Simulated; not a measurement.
Consider Cu-vacancy pair (Cu on one host Ti site, one Ti site vacant) in rock-salt TiN, neutral cell. Calculation: PBE, PAW (plane waves to 420 eV).

Settings of the input:

Input for a build of the program from before 0.2:
```yaml
basis:
  ecutwfc: 420
  ecutrho_ratio: 4
  xc_grid: 2
kpoints:
  mp_grid: { grid: [3, 3, 3], shift: [0.5, 0.5, 0.5] }
hamiltonian:
  xc: pbe
  dispersion: none
  pseudopotentials: { kind: paw }
scf:
  occupations: { method: fermi_dirac, width: 0.1 }
  n_bands: 311
  lower_state_search: "off"
neb:
  images: 5
  f_tol: 0.05
  max_iterations: 50
  parallel_images: "off"
  order_check: false
```

End of the output, shortened:

```
SCF 242 converged in 9 iterations: F = -94005.541900 eV  dr2 = 2.09e-8
NEB iter  48: max|band force component| = 3.558e-1 eV/Å  barrier→ = 2.8289 eV  barrier← = 2.8289 eV  CI = image 3  Δτ_max = 0.1002 Å  (47 SCF iters)
SCF 243 converged in 8 iterations: F = -94005.456779 eV  dr2 = 4.55e-8
SCF 244 converged in 9 iterations: F = -94003.590317 eV  dr2 = 6.57e-8
SCF 245 converged in 9 iterations: F = -94003.175569 eV  dr2 = 2.45e-8
SCF 246 converged in 9 iterations: F = -94003.767931 eV  dr2 = 4.02e-8
SCF 247 converged in 8 iterations: F = -94005.505126 eV  dr2 = 3.28e-8
NEB iter  49: max|band force component| = 2.037e-1 eV/Å  barrier→ = 2.8086 eV  barrier← = 2.8086 eV  CI = image 3  Δτ_max = 0.1966 Å  (43 SCF iters)
SCF 248 converged in 9 iterations: F = -94005.528194 eV  dr2 = 2.94e-8
SCF 249 converged in 10 iterations: F = -94003.873318 eV  dr2 = 5.02e-8
SCF 250 converged in 10 iterations: F = -94003.152822 eV  dr2 = 5.46e-8
SCF 251 converged in 10 iterations: F = -94003.457601 eV  dr2 = 2.73e-8
SCF 252 converged in 8 iterations: F = -94005.417470 eV  dr2 = 5.52e-8
NEB iter  50: max|band force component| = 3.861e-1 eV/Å  barrier→ = 2.8314 eV  barrier← = 2.8314 eV  CI = image 3  Δτ_max = 0.1003 Å  (47 SCF iters)
Free energy (F): -94005.417470 eV
Harris-Foulkes:  -94005.417470 eV  (|F-HF|=3.10e-8)
Internal energy: -94004.651572 eV  (E = F + TS)
E sigma→0 (E₀):  -94005.034521 eV
Entropy (-TS):   -0.765898 eV (-12.157 meV/atom)
Fermi energy:    16.328529 eV
  max |Σ_I F_I| component: 4.70e-5 eV/Å
  band table: 311 bands, the self-consistency loop's own, not solved further and not probed for missing levels
```

Question: The run ended here. Did the program accept it as a result?

Answer: No. It said: NEB band did not converge after 50 iterations: max|band force component| = 3.86e-1 eV/Å (threshold 5.0e-2); raise `neb.max_iterations` in a new run, which can start from the last band evaluated (`neb.initial_path`, with `crystal.atoms` and `neb.final_atoms` set to its first and last images), add images, or start from endpoints closer to local minima.
